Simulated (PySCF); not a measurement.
Computed with TPSSh-D3(BJ)/def2-TZVP // TPSS-D3(BJ)/def2-SVP (PySCF 2.14.0). Gas-phase values, no solvent. One relaxed conformer stands for a flexible species; it need not be the lowest. 

Reference species: [Cd(N(CH3)2)2] (neutral, multiplicity 1).

```yaml
coordination_number: 2
HOMO: -4.87 eV
charge on the central atom (Mulliken): 0.59 e
mean_distance_from_the_central_atom_to_its_bonded_neighbours: 2.014 Å
```

Changed species: [Cd(N(CH3)2)(Br)] (1 of 2 N(CH3)2 replaced by Br; the reference has 0 of 2 N(CH3)2 replaced by Br).

Predict the effect on the coordination number, HOMO, charge on the central atom (Mulliken) and mean distance from the central atom to its bonded neighbours.

the coordination number stays essentially unchanged; the HOMO falls by 0.53 eV, to -5.40 eV; the charge on the central atom (Mulliken) goes up by 0.07 e, to 0.66 e; the mean distance from the central atom to its bonded neighbours rises by 0.216 Å, to 2.230 Å.
